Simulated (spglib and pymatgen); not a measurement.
Space group P-1 (No. 2); a = 6.856 Å, b = 7.036 Å, c = 9.904 Å, α = 96.01°, β = 108.93°, γ = 101.63°

```csv
atom,site,symmetry,x,y,z
Sr,2i,1,0.0341,0.8495,0.1656
B,2i,1,0.3991,0.2046,0.0749
B,2i,1,0.1524,0.3903,0.6320
B,2i,1,0.4109,0.7467,0.0930
B,2i,1,0.8009,0.3029,0.1774
Bi,2i,1,0.2675,0.3576,0.3360
Bi,2i,1,0.6959,0.0172,0.3993
O,2i,1,0.0755,0.1853,0.6054
O,2i,1,0.3594,0.1032,0.4132
O,2i,1,0.6019,0.7739,0.0650
O,2i,1,0.5886,0.2250,0.1853
O,2i,1,0.2115,0.1656,0.0955
O,2i,1,0.7817,0.2960,0.0205
O,2i,1,0.2579,0.4876,0.5537
O,2i,1,0.1110,0.4852,0.7489
O,2i,1,0.9384,0.1832,0.2512
O,2i,1,0.4183,0.7723,0.2333
```

Q: Decompose the zone-centre vibrations into irreducible representations and say which are IR or Raman active.

A: Point group -1, 34 atoms in the primitive cell, 102 modes. Γ = 51Ag + 51Au. Acoustic: 3Au. IR active: 48Au. Raman active: 51Ag. Silent: none. (Labels as in phonopy's character tables, standard setting.)

The structure is the DFT-relaxed one (GGA, GGA+U or r2SCAN) of Materials Project entry mp-559364. By spglib and pymatgen, symprec 0.01 Å.
